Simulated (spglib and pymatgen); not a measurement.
A powder of Hf₃(Ni₁₀B₃)₂ is cubic.

Simulated powder pattern, Ag Kα, λ = 0.560885 Å (kinematic, ideal powder, no thermal factors, no anomalous dispersion; the 18 strongest lines at most, above 1 %, up to 2θ = 30°):

| 2θ (°) | I/Imax (%) |
|---|---|
| 5.23 | 8.1 |
| 8.54 | 28 |
| 10.02 | 9.7 |
| 13.52 | 34 |
| 14.82 | 75 |
| 15.72 | 100 |
| 17.13 | 41 |
| 17.92 | 8.4 |
| 19.17 | 17 |
| 20.11 | 11 |
| 22.72 | 14 |
| 24.31 | 7.3 |
| 25.07 | 12 |
| 25.81 | 46 |
| 26.36 | 17 |
| 28.59 | 5.9 |
| 29.09 | 5.8 |
| 29.89 | 23 |

### Question
What lattice and cell parameters give these lines?

### Answer
With 1/d² = (h² + k² + l²)/a², the values of sin²θ stand in the ratios 3 : 8 : 11 : 20 : 24 : 27 : 32 : 35 : 40 : 44 : 56 : 64 : 68 : 72 : 75 : 88 : 91 : 96. Centring F, a = 10.6537 Å, b = 10.6537 Å, c = 10.6537 Å, α = 90.00°, β = 90.00°, γ = 90.00°. Lines: 5.23° (111), 8.54° (220), 10.02° (311), 13.52° (420), 14.82° (422), 15.72° (511)+(333), 17.13° (440), 17.92° (531), 19.17° (620), 20.11° (622), 22.72° (642), 24.31° (800), 25.07° (644)+(820), 25.81° (660)+(822), 26.36° (751)+(555), 28.59° (664), 29.09° (931), 29.89° (844). The structure behind the pattern has space group Fm-3m (No. 225); the lines alone need not fix it.

Structure: Materials Project mp-1193581, relaxed with DFT. By spglib and pymatgen, symprec 0.01 Å.
